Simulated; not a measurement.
## Bands, cutoff and cost in G0W0 for BP (honeycomb monolayer)

How do accuracy and time trade against each other in G0W0 on BP (honeycomb monolayer)?

Main program and level: unnamed code; G0W0 on PBE, plane waves, PAW; PAW set soft_1.

## Step 1: The structure

The cell holds 2 atoms: 1 B and 1 P. Its edges and angles: a = 3.206 Å, b = 3.206 Å, c = 23.200 Å, α = 90.0°, β = 90.0°, γ = 120.0°. Vacuum lies along c.

The structure was relaxed with PBE-D3(BJ). The runs that relaxed it are not among those shown. The Coulomb interaction is cut off across the vacuum.

## Step 2: 123 empty bands, screening to 41 eV

Now the one-shot GW correction: screening in the RPA, then the self-energy of the levels asked for. This step takes PAW set soft_1 files.

The input, input.yaml:

```yaml
crystal:
  lattice:
    - [3.2058419312, 0.0, 0.0]
    - [-1.6029209656, 2.7763405529, 0.0]
    - [0.0, 0.0, 23.2]
  atoms:
    - { symbol: B, position: [0.3333333333, 0.6666666667, 0.5] }
    - { symbol: P, position: [0.6666666667, 0.3333333333, 0.5] }
  periodic: [true, true, false]
kpoints:
  mp_grid: { grid: [6, 6, 1] }
hamiltonian:
  xc: pbe
  pseudopotentials: { kind: paw, paw: { folder: soft_1 } }
scf:
  occupations: { method: fixed }
gw:
  n_empty_bands: 123
  ecut_chi: 41
  qp_bands: [v2, c2]
  qp_kpoints: band_edges
  screening: { model: contour_deformation }
```

On the command line:

```bash
dft run input.yaml --threads 4 --pin off --max-ram 17510MiB --backend cpu --events-out ev --progress --plain --runs-dir out
```

Numbers of over 12 decimals in the logs are rounded to 6 here.

Output:

```text
Engine: dft, aarch64-unknown-linux-gnu
Pseudopotentials: kind: paw
Pseudopotential: B, paw, valence charge 3, recommended cutoff 420 eV (normal), soft_1/B.paw
Pseudopotential: P, paw, valence charge 5, recommended cutoff 420 eV (normal), soft_1/P.paw
Functional definition: PBE
  parameter kappa = 0.804
  parameter beta = 0.066725
  exchange = pbe_x(kappa = kappa, mu = beta*pi^2/3)
  correlation = pbe_c(beta = beta)
Crystal: 2 atoms, lattice volume = 206.492 Å³
Basis set: ecut = 420 eV, 4085 PW (Γ)
Bands: 8, of which v1, the nominal top of the filled ones, is band 4 counted from 1 (3 counted from 0)
Symmetry: 12 space group operations
Space group: P-6m2 (ITA 187), of the structure as read, at distance tolerance 5.9e-5 Å
k-points: 7 of 36 (time reversal used)
Non-local potential: B, projectors of the file, l = 0: 2, l = 1: 2, l = 2: 1
Non-local potential: P, projectors of the file, l = 0: 2, l = 1: 2, l = 2: 1
PAW form: soft (Blöchl's): semilocal exchange-correlation on the pseudo side does not see the compensation charge
PAW one-centre angular grid: B, 110 points (default); XC on 64 Gauss nodes
PAW one-centre angular grid: P, 110 points (default); XC on 64 Gauss nodes
Initial density: superposition of atomic densities (neutral atoms: chi_scale 0, normalization atom)
Initial wavefunctions: pseudopotential atomic-orbital guess
Functional: x = pbe(κ = 0.804, μ = 0.219515), c = pbe(β = 0.066725)
SCF iter   1: F=—  HF=-912.486080 eV  |F-HF|=—  |Δ(HF+E_count)|=         —  Δρ=3.09e-2  dr2=2.37e0  ethr=3.10e-3  ⟨swp⟩=7.6  Hψ=518  notcnv=0  defer=13
preconditioner: auto → none  [insulator: Δε(μ)=0.018 eV  Ē_g=12.017 eV  n_scr=10 (ndim 8)  ℏωp=7.3 eV  f_vac=0.766  ε∞_Penn≈1.4]
SCF iter   2: F=—  HF=-911.737642 eV  |F-HF|=—  |Δ(HF+E_count)|=   7.48e-1  Δρ=1.18e-2  dr2=2.45e-1  ethr=3.10e-3  ⟨swp⟩=3.9  Hψ=197  notcnv=0  defer=13
SCF iter   3: F=—  HF=-911.678685 eV  |F-HF|=—  |Δ(HF+E_count)|=   5.90e-2  Δρ=4.67e-3  dr2=2.78e-2  ethr=3.06e-3  ⟨swp⟩=3.1  Hψ=141  notcnv=0  defer=12
SCF iter   4: F=—  HF=-911.673834 eV  |F-HF|=—  |Δ(HF+E_count)|=   4.85e-3  Δρ=1.10e-3  dr2=1.42e-3  ethr=3.48e-4  ⟨swp⟩=3.6  Hψ=114  notcnv=0  defer=13
SCF iter   5: F=—  HF=-911.673838 eV  |F-HF|=—  |Δ(HF+E_count)|=   4.27e-6  Δρ=7.72e-5  dr2=8.01e-6  ethr=1.78e-5  ⟨swp⟩=3.6  Hψ=109  notcnv=0  defer=14
SCF iter   6: F=—  HF=-911.673839 eV  |F-HF|=—  |Δ(HF+E_count)|=   1.15e-6  Δρ=2.35e-5  dr2=5.46e-7  ethr=1.00e-7  ⟨swp⟩=3.6  Hψ=113  notcnv=0  defer=13
SCF iter   7: F=-911.673840 eV  HF=-911.673840 eV  |F-HF|=1.46e-9  |Δ(HF+E_count)|=   3.34e-7  Δρ=1.83e-6  dr2=8.90e-9  ethr=1.25e-9  ⟨swp⟩=13.0  Hψ=513  notcnv=0
SCF 1 converged in 7 iterations: F = -911.673840 eV  dr2 = 8.90e-9
  greatest PAW one-centre occupation: 0.767 electrons in one spin orbital (limit 2), on the P atom at site 1 (counted from 0), in its partial waves of l = 0
NSCF: frozen V_eff on 7 k-points
G₀W₀ screening: q 1/7
[... further progress lines ...]
SCF converged after 7 iterations
Free energy (F): -911.673840 eV
Harris-Foulkes:  -911.673840 eV  (|F-HF|=1.46e-9)
Internal energy: -911.673840 eV  (E = F + TS)
E sigma→0 (E₀):  -911.673840 eV
Fermi energy:    -5.102026 eV
--- Per-component energies (eV) ---
  E_band       = -89.131975
  E_kinetic    = 117.751927
  E_local      = -3440.692953  (includes V_loc(G=0)·N_el)
  E_nonlocal   = 40.732249
  E_hartree    = 1650.995193
  E_xc         = -105.074694
  E_vxc        = -98.603823  (∫ρ·V_xc dr)
  E_paw        = -636.411475  (= ΣΔE_a)
  E_vpaw       = -10.307465  (= ΣTr[D̂ρ^β])
  E_aug_tail   = 0.000005  (compensation charges beyond the density's cutoff)
  E_ewald      = 1461.025908
  E_smearing   = -0.000000  (= −TS)
  E_closure    = 0.000000  (closes the sum)
  Σ components = -911.673840   (vs F -911.673840, Δ=0.00e0)
--- Band table (eV; the first three rows and the last of 7) ---
  k-point 0: bands = ["-18.8270", "-9.2780", "-6.7719", "-6.7719", "-1.3628 (-1.3630°)", "-0.4422", "-0.4422", "-0.2351"]
  k-point 1: bands = ["-18.4060", "-8.8202", "-8.5721", "-7.4510", "-1.1490 (-1.1490°)", "-0.7523 (-0.7525°)", "0.2927", "1.0168"]
  k-point 2: bands = ["-17.2094", "-11.5804", "-8.3984", "-7.5111", "-1.9284", "-1.5728", "0.7233", "1.8849"]
  k-point 6: bands = ["-15.3746", "-13.0416", "-11.4057", "-5.1020", "-4.2295", "1.2646", "2.1874", "3.3515"]
  ° read free of the cell's end (the report's vacuum.weakly_bound_levels)
--- G₀W₀: contour deformation, 6 samples at zero and on the imaginary axis and 2 off it, 36 q-points, 123 empty bands' worth ---
  eigenvalues of the whole cell's RPA ε∞ on this k-mesh (on a slab, of 1 + 4πα/V) = 1.1059, 7.5482, 7.5482; static W/v taken at q = 0 is 0.378812
  gw.qp_kpoints: band_edges: 5 of 7 stored k-points solved, in 1 pass; an edge of the gap read off the rows below is read off those points alone
    valence top: of the k-points left out ik 5 came nearest to being solved in a further pass, in band 4 (counted from 1, as in the quasiparticle table): it holds the edge there only if its correction is more favourable than any solved in that band by at least 1.188 eV; those differ by 0.167 eV
    conduction bottom: of the k-points left out ik 5 came nearest to being solved in a further pass, in band 5 (counted from 1, as in the quasiparticle table): it holds the edge there only if its correction is more favourable than any solved in that band by at least 0.718 eV; those differ by 0.629 eV
  `?` marks the rows in doubt; gw_qp.tsv's column doubts and the gw_qp event give each row's grounds
    ik  band        ε_KS         Σx   Σc(E_QP)       V_xc       Z   E_QP_lin       E_QP  E_QP is
     0     3     -6.7719   -17.7792     2.6604   -15.1571  0.6184    -6.7337    -6.7335  root
     0     4     -6.7719   -17.7792     2.6604   -15.1571  0.6184    -6.7337    -6.7335  root
     0     5     -1.3628    -1.6739    -2.5282    -4.2263  0.6983    -1.3386    -1.3386  root
     0     6     -0.4422    -7.7302    -4.7816   -13.2356  0.6097     0.4231     0.2816  root ?
     1     3     -8.5721   -18.1923     3.2852   -14.8831  0.5861    -8.5962    -8.5961  root ?
     1     4     -7.4510   -17.7598     2.8479   -14.9123  0.6099    -7.4506    -7.4506  root
     1     5     -1.1490    -6.7045    -4.2778   -11.6027  0.6249    -0.4429    -0.5285  root
     1     6     -0.7523    -2.4896    -2.7964    -5.4189  0.6850    -0.6171    -0.6194  root
     2     3     -8.3984   -17.9552     3.2109   -14.6998  0.5934    -8.4429    -8.4429  root ?
     2     4     -7.5111   -14.0224     2.4646   -11.4295  0.5550    -7.6423    -7.6394  root ?
     2     5     -1.9284    -7.7153    -4.3912   -12.7592  0.6244    -1.1776    -1.2757  root
     2     6     -1.5728    -6.7955    -4.4515   -11.7021  0.5531    -1.0870    -1.1177  root ?
     3     3     -8.7673   -18.0622     3.3603   -14.6404  0.5922    -8.8292    -8.8289  root ?
     3     4     -6.1685   -13.6955     1.5851   -12.0256  0.6044    -6.2543    -6.2534  root
     3     5     -3.6461    -7.1448    -3.3136   -10.8957  0.6238    -3.1749    -3.2088  root
     3     6     -2.2534    -7.7572    -4.3153   -12.7083  0.6253    -1.5261    -1.6176  root
     6     3    -11.4057   -17.5920     4.2670   -13.2489  0.5099   -11.4830   -11.4818  root ?
     6     4     -5.1020   -13.7058     0.9478   -12.7398  0.6206    -5.1201    -5.1201  root
     6     5     -4.2295    -7.4957    -3.0656   -11.0245  0.6219    -3.7271    -3.7664  root
     6     6      1.2646    -3.4221    -4.0722    -7.7822  0.7015     1.5645     1.5525  root
```

Elapsed: 10 s, on 4 threads of Arm Neoverse V1, shared host; peak memory 0.78 GiB; 37 s of CPU time.

The column dr2 measures how far the density is from self-consistency, as an energy; F and HF (Harris–Foulkes) agree once it is small.

This step gave:

* bands summed: 127
* plane waves in the screening matrix: 127
* q-points in the mesh: 36
* G0W0 gap on the mesh: 1.354 eV
* k of the valence top: 0.3333, 0.3333, 0
* k of the conduction bottom: 0.3333, 0.3333, 0
* starting gap on the mesh: 0.8725 eV
* Z at the valence top: 0.6206
* Z at the conduction bottom: 0.6219
* least direct G0W0 gap on the computed points: 1.354 eV

The gap on the mesh goes from 0.87 eV to 1.35 eV, a correction of +0.48 eV. Between the two edge states, bare exchange in place of the xc potential would open the gap by 4.49 eV, and correlation takes back 4.01 eV.

## Step 3: 304 empty bands, screening to 75 eV

Another rung: the empty bands reach about as high as the screening cutoff, so the two stay in balance.

Edit input.yaml of step 2 so:

```diff
@@ -16,5 +16,6 @@
   occupations: { method: fixed }
+  convergence: { dr2_threshold: 1.0e-10 }
 gw:
-  n_empty_bands: 123
-  ecut_chi: 41
+  n_empty_bands: 304
+  ecut_chi: 75.0
   qp_bands: [v2, c2]
```

Output:

```text
[...]
Crystal: 2 atoms, lattice volume = 206.492 Å³
Basis set: ecut = 420 eV, 4085 PW (Γ)
Bands: 8, of which v1, the nominal top of the filled ones, is band 4 counted from 1 (3 counted from 0)
[... 1 set-up line left out ...]
[...]
k-points: 7 of 36 (time reversal used)
[...]
SCF iter   1: F=—  HF=-912.486080 eV  |F-HF|=—  |Δ(HF+E_count)|=         —  Δρ=3.09e-2  dr2=2.37e0  ethr=3.10e-3  ⟨swp⟩=7.6  Hψ=518  notcnv=0  defer=13
[...]
SCF iter   9: F=-911.673840 eV  HF=-911.673840 eV  |F-HF|=1.39e-11  |Δ(HF+E_count)|=  9.23e-11  Δρ=1.27e-7  dr2=3.12e-11  ethr=1.25e-12  ⟨swp⟩=12.3  Hψ=476  notcnv=0
SCF 1 converged in 9 iterations: F = -911.673840 eV  dr2 = 3.12e-11
[...]
NSCF: frozen V_eff on 7 k-points
G₀W₀ screening: q 1/7
[... further progress lines ...]
SCF converged after 9 iterations
Free energy (F): -911.673840 eV
[...]
Internal energy: -911.673840 eV  (E = F + TS)
E sigma→0 (E₀):  -911.673840 eV
Fermi energy:    -5.101860 eV
[...]
--- Band table (eV; the first three rows and the last of 7) ---
[...]
° read free of the cell's end (the report's vacuum.weakly_bound_levels)
[...]
0     3     -6.7717   -17.7791     2.3517   -15.1572  0.6140    -7.0529    -7.0419  root
     0     4     -6.7717   -17.7791     2.3517   -15.1572  0.6140    -7.0529    -7.0419  root
     0     5     -1.3628    -1.6738    -2.5645    -4.2261  0.6974    -1.3750    -1.3750  root
     0     6     -0.4420    -7.7302    -4.9634   -13.2356  0.6056     0.1625     0.1000  root
     1     3     -8.5719   -18.1922     3.0265   -14.8831  0.5762    -8.8691    -8.8545  root ?
     1     4     -7.4507   -17.7598     2.5586   -14.9123  0.6060    -7.7531    -7.7396  root
     1     5     -1.1488    -6.7038    -4.4515   -11.6017  0.6205    -0.6657    -0.7024  root
     1     6     -0.7523    -2.4902    -2.8582    -5.4197  0.6836    -0.6803    -0.6809  root
     2     3     -8.3982   -17.9552     2.9420   -14.6998  0.5901    -8.7267    -8.7115  root ?
     2     4     -7.5109   -14.0224     2.3153   -11.4295  0.5494    -7.8041    -7.7885  root ?
     2     5     -1.9282    -7.7153    -4.5680   -12.7592  0.6196    -1.4105    -1.4524  root
     2     6     -1.5726    -6.7955    -4.6766   -11.7021  0.5416    -1.3355    -1.3426  root ?
     3     3     -8.7671   -18.0622     3.0974   -14.6404  0.5888    -9.1089    -9.0915  root ?
     3     4     -6.1684   -13.6955     1.3936   -12.0255  0.5968    -6.4571    -6.4447  root ?
     3     5     -3.6460    -7.1448    -3.5085   -10.8957  0.6192    -3.3952    -3.4036  root
     3     6     -2.2532    -7.7572    -4.4878   -12.7083  0.6174    -1.7548    -1.7900  root
     6     3    -11.4055   -17.5920     4.0915   -13.2488  0.5074   -11.6723   -11.6571  root ?
     6     4     -5.1019   -13.7057     0.7302   -12.7398  0.6147    -5.3453    -5.3376  root
     6     5     -4.2294    -7.4957    -3.2744   -11.0244  0.6171    -3.9658    -3.9750  root
     6     6      1.2648    -3.4221    -4.2172    -7.7821  0.6772     1.4091     1.4075  root
```

Elapsed: 46 s, on 4 threads; peak memory 1.9 GiB.

This step gave:

| Quantity | Value |
| --- | --- |
| bands summed | 308 |
| plane waves in the screening matrix | 297 |
| q-points in the mesh | 36 |
| G0W0 gap on the mesh | 1.363 eV |
| k of the valence top | 0.3333, 0.3333, 0 |
| k of the conduction bottom | 0.3333, 0.3333, 0 |
| starting gap on the mesh | 0.8725 eV |
| Z at the valence top | 0.6147 |
| Z at the conduction bottom | 0.6171 |
| least direct G0W0 gap on the computed points | 1.363 eV |

Against the run with 6×6×1 mesh, 123 empty bands, screening to 41 eV, PAW set soft_1 files, the gap moves by +0.009 eV.

## Step 4: The runs together

Times are wall times on 4 threads of Arm Neoverse V1, shared host, good to a factor of about two.

| mesh | files | frequency | bands summed | cutoff (eV) | start (eV) | G0W0 (eV) | time | host memory (GiB) |
| --- | --- | --- | --- | --- | --- | --- | --- | --- |
| 6×6×1 | PAW set soft_1 | contour deformation | 127 | 41 | 0.873 | 1.354 | 10 s | 0.78 |
| 6×6×1 | PAW set soft_1 | contour deformation | 308 | 75 | 0.873 | 1.363 | 46 s | 1.9 |

The parts of the quasiparticle energy at the two band edges (eV; QP = start + Σx + Σc − Vxc):

| run | edge | start | Σx | Σc | Vxc | Z | QP |
| --- | --- | --- | --- | --- | --- | --- | --- |
| 127 bands | valence top | -5.10 | -13.71 | 0.95 | -12.74 | 0.62 | -5.12 |
| 127 bands | conduction bottom | -4.23 | -7.50 | -3.07 | -11.02 | 0.62 | -3.77 |
| 308 bands | valence top | -5.10 | -13.71 | 0.73 | -12.74 | 0.61 | -5.34 |
| 308 bands | conduction bottom | -4.23 | -7.50 | -3.27 | -11.02 | 0.62 | -3.98 |

## Step 5: Outcome

- 127 bands, 41 eV: 1.354 eV
- 308 bands, 75 eV: 1.363 eV
- estimated limit in bands and cutoff: 1.37 eV
- mesh and start: 6×6×1, PBE

**Reading.** A line in one over the bands through the two rungs gives 1.37 eV, +0.01 eV from the top rung; with two points alone it is an unchecked estimate. The rungs stand 0.02 eV (127 bands) and 0.01 eV (308 bands) from it. From 127 to 308 bands the gap moves by +0.01 eV while the time grows 4.5-fold. Σc changes by −0.22 eV at the valence top and −0.21 eV at the conduction bottom, so the levels themselves move more than the gap between them. The mesh in the plane is coarse for a sheet; gap and any exciton binding can still move on denser ones.

[Paths, hosts, dates, memory and timing lines, banners, echoed tables and standing remarks are left out of the program output.]

[Logs are printed without paths, hosts, clocks, repeated set-up lines and the standing remarks that a program may print on its own settings, such as how far it seeks lower states.]

[Runs of the session that timed out or met a known fault of the program may be left out.]

[Cells called generated may have been cut or substituted from an entry of the Crystallography Open Database or the Materials Project.]

[Hosts, paths, dates, database ids (printed as entryN), source tags and the programs' standing remarks are cut or masked in the printed files.]
